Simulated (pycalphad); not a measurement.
Computed with pycalphad from the COST 507 light-alloy database (1999), at 1 atm. These are 1990s assessments: newer ones move some temperatures and phases. Amounts are mole fractions of atoms.

### Question
Compare equilibrium and Scheil-Gulliver solidification of Al-23.4Zn (at.%).

### Answer
Both start at the liquidus, 855 K. In full equilibrium the last liquid goes at 765 K (range 90 K), and at 750 K the alloy holds fcc. With no diffusion in the solid (Scheil-Gulliver, steps of 2 K) the liquid lasts to an invariant point at 654 K (range 201 K), where the last 0.08 of it freezes; the solid then holds fcc 0.94, hcp (Zn) 0.06.

| last step ahead of the change, T (K) | liquid left there | liquid composition there (at.%) | solids forming below it |
|---|---|---|---|
| 855 | 1.00 | 23.4 Zn | fcc |
| 654 | 0.08 | 88.4 Zn | fcc + hcp (Zn) |
Solids once formed stay as they are in this model, so peritectic reactions do not proceed; the changes are located to one step.
